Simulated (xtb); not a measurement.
CCl₂F₂, charge -1, doublet, at the geometry of the source list (a state made from the parent by changing its charge; the spin is typed, not shown lowest); GFN1-xTB (xtb).

Here is a job for xtb.
```
$ xtb mol.xyz --gfn 1 --chrg -1 --uhf 1 --hess --json

# file mol.xyz
5

F     -0.06370000    -0.92590000    -1.02210000
C     -0.00730000    -0.08000000     0.00410000
F     -0.09460000    -0.81350000     1.11140000
Cl    -1.37300000     1.04080000    -0.07470000
Cl     1.53870000     0.77860000    -0.01870000
```

### Question
Predict the main parts of the log of this xtb run.

### Answer

```
   ID    Z sym.   atoms
    1    9 F      1, 3
    2    6 C      2
    3   17 Cl     4, 5

           -------------------------------------------------
          |                Calculation Setup                |
           -------------------------------------------------

           -------------------------------------------------
          |                 G F N 1 - x T B                 |
           -------------------------------------------------

          ...................................................
          :                      SETUP                      :
          :.................................................:
          :  # basis functions                  32          :
          :  # atomic orbitals                  30          :
          :  # shells                           12          :
          :  # electrons                        33          :
          :  # halogen bonds                     0          :
          :  max. iterations                   250          :
          :  Hamiltonian                  GFN1-xTB          :
          :  restarted?                      false          :
          :  GBSA solvation                  false          :
          :  PC potential                    false          :
          :  electronic temp.          300.0000000     K    :
          :  accuracy                    1.0000000          :
          :  -> integral cutoff          0.2500000E+02      :
          :  -> integral neglect         0.1000000E-07      :
          :  -> SCF convergence          0.1000000E-05 Eh   :
          :  -> wf. convergence          0.2000000E-04 e    :
          :  Broyden damping             0.4000000          :
          :  net charge                         -1          :
          :  unpaired electrons                  1          :
          ...................................................

 iter      E             dE          RMSdq      gap      omega  full diag
   1    -20.9548062 -0.209548E+02  0.585E+00    1.26       0.0  T
   2    -21.0682204 -0.113414E+00  0.290E+00    1.40       1.0  T
   3    -21.0710130 -0.279257E-02  0.154E+00    1.40       1.0  T
   4    -21.0712001 -0.187052E-03  0.217E-01    1.40       1.0  T
   5    -21.0713040 -0.103940E-03  0.588E-02    1.40       1.0  T
   6    -21.0713238 -0.198140E-04  0.709E-03    1.40       6.3  T
   7    -21.0713239 -0.118222E-06  0.457E-03    1.40       9.8  T
   8    -21.0713240 -0.846218E-07  0.946E-06    1.40    4729.4  T
   9    -21.0713240  0.184741E-12  0.104E-05    1.40    4285.9  T

   *** convergence criteria satisfied after 9 iterations ***

         :::::::::::::::::::::::::::::::::::::::::::::::::::::
         ::                     SUMMARY                     ::
         :::::::::::::::::::::::::::::::::::::::::::::::::::::
         :: total energy             -21.041315408760 Eh    ::
         :: gradient norm              0.158431279378 Eh/a0 ::
         :: HOMO-LUMO gap              1.399572871476 eV    ::
         ::.................................................::
         :: SCC energy               -21.071324013894 Eh    ::
         :: -> electrostatic           0.134419816016 Eh    ::
         :: repulsion energy           0.031531521911 Eh    ::
         :: dispersion energy         -0.001522916776 Eh    ::
         :: halogen bond corr.         0.000000000000 Eh    ::
         :: add. restraining           0.000000000000 Eh    ::
         :: total charge              -1.000000000000 e     ::
         :::::::::::::::::::::::::::::::::::::::::::::::::::::

           -------------------------------------------------
          |                Numerical Hessian                |
           -------------------------------------------------
step length          :   0.00500
SCC accuracy         :   0.30000
Hessian scale factor :   1.00000
frozen atoms in %    :   0.00000    0
RMS gradient         :   0.15843 !! INCOMPLETELY OPTIMIZED GEOMETRY !!
estimated CPU  time      0.00 min

[...]
   9:  0.00  10:  0.00  11:  0.00  12:  0.00  13:  0.00  14:  0.00  15:  0.00
 output can be read by thermo (or use thermo option).
 writing <g98.out> molden fake output.
 recommended (thermochemical) frequency scaling factor: 1.0
           -------------------------------------------------
          |             Thermodynamic Functions             |
Molecule has the following symmetry elements: (C2) 2*(sigma)
It seems to be the C2v point group
           -------------------------------------------------

c2v symmetry found (for desy threshold:  0.10E+00) used in thermo

          ...................................................
          :                      SETUP                      :
          :.................................................:
          :  # frequencies                           6      :
          :  # imaginary freq.                       3      :
          :  linear?                             false      :
          :  only rotor calc.                    false      :
          :  symmetry                              c2v      :
          :  rotational number                       2      :
          :  scaling factor                  1.0000000      :
          :  rotor cutoff                   50.0000000 cm⁻¹ :
          :  imag. cutoff                  -20.0000000 cm⁻¹ :
          :.................................................:

    mode    ω/cm⁻¹     T·S(HO)/kcal·mol⁻¹    T·S(FR)/kcal·mol⁻¹   T·S(vib)
   ------------------------------------------------------------------------
       1    245.96    -0.52454 ( 99.83%)    -0.58448 (  0.17%)    -0.52464
   ------------------------------------------------------------------------

   temp. (K)  partition function   enthalpy   heat capacity  entropy
                                   cal/mol     cal/K/mol   cal/K/mol   J/K/mol
 298.15  VIB   1.99                  789.943      6.272      4.013
         ROT  0.905E+05              888.752      2.981     25.662
         INT  0.180E+06             1678.695      9.252     29.675
         TR   0.129E+28             1481.254      4.968     40.266
         TOT                        3159.9488    14.2206    69.9406   292.6314

       T/K    H(0)-H(T)+PV         H(T)/Eh          T*S/Eh         G(T)/Eh
   ------------------------------------------------------------------------
    298.15    0.503570E-02    0.135995E-01    0.332310E-01   -0.196315E-01
   ------------------------------------------------------------------------

         :::::::::::::::::::::::::::::::::::::::::::::::::::::
         ::                  THERMODYNAMIC                  ::
         :::::::::::::::::::::::::::::::::::::::::::::::::::::
         :: total free energy         -21.060946924368 Eh   ::
         ::.................................................::
         :: total energy              -21.041315408760 Eh   ::
         :: zero point energy           0.008563813449 Eh   ::
         :: G(RRHO) w/o ZPVE           -0.028195329058 Eh   ::
         :: G(RRHO) contrib.           -0.019631515608 Eh   ::
         :::::::::::::::::::::::::::::::::::::::::::::::::::::
imag cut-off (cm-1) :    5.00
 found            3  significant imaginary frequencies
 writing imag mode distorted coords to xtbhess.xyz
 for further optimization.

           -------------------------------------------------
          | TOTAL ENERGY              -21.041315408760 Eh   |
          | TOTAL ENTHALPY            -21.027715896305 Eh   |
          | TOTAL FREE ENERGY         -21.060946924368 Eh   |
          | GRADIENT NORM               0.158431331292 Eh/α |
          | HOMO-LUMO GAP               1.399572836648 eV   |
           -------------------------------------------------
########################################################################
[WARNING] Runtime exception occurred
-1- hessian_numhess: Hessian on incompletely optimized geometry!
########################################################################

normal termination of xtb
```
